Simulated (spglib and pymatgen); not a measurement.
Sc₃Co₂Si₃ structure problem

```yaml
crystal:
  lattice:
    - [1.96304, -4.96750, 0.00000]
    - [1.96304, 4.96750, 0.00000]
    - [0.00000, 0.00000, 12.80244]
  atoms:
    - { symbol: Sc, position: [0.85703, 0.14297, 0.75000] }
    - { symbol: Sc, position: [0.14297, 0.85703, 0.25000] }
    - { symbol: Sc, position: [0.57986, 0.42014, 0.61311] }
    - { symbol: Sc, position: [0.42014, 0.57986, 0.38689] }
    - { symbol: Sc, position: [0.42014, 0.57986, 0.11311] }
    - { symbol: Sc, position: [0.57986, 0.42014, 0.88689] }
    - { symbol: Co, position: [0.28473, 0.71527, 0.58317] }
    - { symbol: Co, position: [0.71527, 0.28473, 0.41683] }
    - { symbol: Co, position: [0.71527, 0.28473, 0.08317] }
    - { symbol: Co, position: [0.28473, 0.71527, 0.91683] }
    - { symbol: Si, position: [0.83606, 0.16394, 0.25000] }
    - { symbol: Si, position: [0.16394, 0.83606, 0.75000] }
    - { symbol: Si, position: [0.11364, 0.88636, 0.45923] }
    - { symbol: Si, position: [0.88636, 0.11364, 0.54077] }
    - { symbol: Si, position: [0.88636, 0.11364, 0.95923] }
    - { symbol: Si, position: [0.11364, 0.88636, 0.04077] }
```

**Question.** Compute the reciprocal basis b1, b2, b3 (a_i·b_j = 2π δ_ij).

**Answer.** rows in 1/Å:
```
 1.6004  -0.6324   0.0000
 1.6004   0.6324   0.0000
 0.0000   0.0000   0.4908
```

Zone volume 0.9935 Å⁻³.

**Question.** How many irreducible k-points remain of a Γ-centred 6×6×2 mesh, with time reversal?

**Answer.** 26 of 72.

Structure: Materials Project mp-9901, relaxed with DFT. By spglib and pymatgen, symprec 0.01 Å.
